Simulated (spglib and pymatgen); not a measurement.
**PmH in P6₃mc**

```cif
data_H2Pm2
_chemical_formula_sum 'Pm2 H2'
_space_group_name_H-M_alt 'P63mc'
_space_group_IT_number 186
_space_group_name_Hall 'P 6c -2c'
_cell_length_a 3.81800
_cell_length_b 3.81800
_cell_length_c 6.04903
_cell_angle_alpha 90.000
_cell_angle_beta 90.000
_cell_angle_gamma 120.000
loop_
_atom_site_label
_atom_site_type_symbol
_atom_site_symmetry_multiplicity
_atom_site_Wyckoff_symbol
_atom_site_fract_x
_atom_site_fract_y
_atom_site_fract_z
_atom_site_occupancy
Pm1 Pm 2 b 0.33333 0.66667 0.38334 1
H1 H 2 b 0.66667 0.33333 0.49172 1
```

Q: Decompose the zone-centre vibrations into irreducible representations and say which are IR or Raman active.

A: Point group 6mm, 4 atoms in the primitive cell, 12 modes. Γ = 2A1 + 2B1 + 2E1 + 2E2. Acoustic: A1 + E1. IR active: A1 + E1. Raman active: A1 + E1 + 2E2. Silent: 2B1. (Labels as in phonopy's character tables, standard setting.)

Coordinates from mp-863656 of the Materials Project (computed, not measured). (spglib and pymatgen; tolerance 0.01 Å.)
